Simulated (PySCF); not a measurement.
Gas-phase reaction: 2 (CH3)2S + 5 CS2 ⇌ 2 S6 + 3 C3H4 (allene)

Method: PySCF energies plus ideal-gas RRHO corrections (1 bar). † marks an energy on the PBE0/def2-TZVP geometry and frequencies; other levels use their own. All species are closed-shell singlets. The harmonic model lacks anharmonicity and excited electronic states, which grow with temperature; levels with a mode under 35 cm⁻¹ are left out. Internal rotation in (CH3)2S is treated as a harmonic vibration of one conformer, which makes the entropy rough.

```
level               ΔE electronic, kJ  ΔH°(298 K), kJ  ΔS°(298 K), J/K  ΔG°(1200 K), kJ
------------------  -----------------  --------------  ---------------  ---------------
HF/def2-TZVP†                     340             333             -319              694
PBE/def2-SVP                      438             426             -298              758
PBE0/def2-TZVP                    268             261             -319              622
r2SCAN/def2-TZVP†                 336             328             -319              689
LDA/def2-TZVP†                    153             145             -319              507
ωB97M-V/def2-TZVP†                244             236             -319              597
```
ΔH° is lowest at LDA/def2-TZVP† and highest at PBE/def2-SVP. No reference value is set beside these.
